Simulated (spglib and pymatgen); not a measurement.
## CsAg3Te2 structure problem

```
CELL_PARAMETERS angstrom
      8.84719    -2.32061     0.00000
      8.84719     2.32061     0.00000
     -3.50008     0.00000     8.91083
ATOMIC_POSITIONS crystal
  Cs 0.86319 0.86319 0.95155
  Cs 0.13681 0.13681 0.04845
  Ag 0.58514 0.58514 0.61751
  Ag 0.41486 0.41486 0.38249
  Ag 0.93935 0.93935 0.58831
  Ag 0.06065 0.06065 0.41169
  Ag 0.69097 0.69097 0.45442
  Ag 0.30903 0.30903 0.54558
  Te 0.80339 0.80339 0.31388
  Te 0.19661 0.19661 0.68612
  Te 0.47718 0.47718 0.76565
  Te 0.52282 0.52282 0.23435
```

Question: Compute the reciprocal basis b1, b2, b3 (a_i·b_j = 2π δ_ij).

Answer: rows in 1/Å:
```
 0.3551  -1.3538   0.1395
 0.3551   1.3538   0.1395
 0.0000   0.0000   0.7051
```

Zone volume 0.6779 Å⁻³.

Question: Reduce the Γ-centred 6×6×4 Monkhorst–Pack mesh by symmetry and time reversal: how many points are left?

Answer: 47 of 144.

Coordinates from mp-1213692 of the Materials Project (computed, not measured). Analysis: spglib and pymatgen, 0.01 Å.
